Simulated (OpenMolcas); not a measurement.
Consider [Cu2(μ-Cl)2(Cl)4]2-, a planar model complex in vacuum (2 bridging Cl, bridge angle 84°, metal-metal distance 3.20 Å, Cu–Cl 2.39 Å; typed geometry, not optimised).

```xyz
8

Cu    -1.5985     0.0000     0.0000
Cu     1.5985     0.0000     0.0000
Cl     0.0000     1.7754     0.0000
Cl     0.0000    -1.7754     0.0000
Cl    -3.2461     1.6476     0.0000
Cl    -3.2461    -1.6476     0.0000
Cl     3.2461     1.6476     0.0000
Cl     3.2461    -1.6476     0.0000
```

Question: Give the energies of the total-spin states at CASSCF(2,2) on the singly occupied d orbitals (ANO-RCC-VDZP, scalar-relativistic DKH2, RICD, no spin-orbit coupling, OpenMolcas), and the exchange constant.

Answer: Local spins 1/2 and 1/2.

```json
[
 {"total S": "1", "E (cm⁻¹)": "0.0", "natural occupations, lowest and highest": "1.000, 1.000"},
 {"total S": "0", "E (cm⁻¹)": "4.9", "natural occupations, lowest and highest": "0.983, 1.017"}
]
```

J = 2.5 cm⁻¹ (ferromagnetic).

J is defined by H = −2J S1·S2, so negative values are antiferromagnetic. Wave-function values come from the highest and lowest total spin; broken-symmetry values use Yamaguchi's formula with the computed ⟨S²⟩. The active space holds the singly occupied metal orbitals alone, without bridging-ligand orbitals. No row is a measured value.
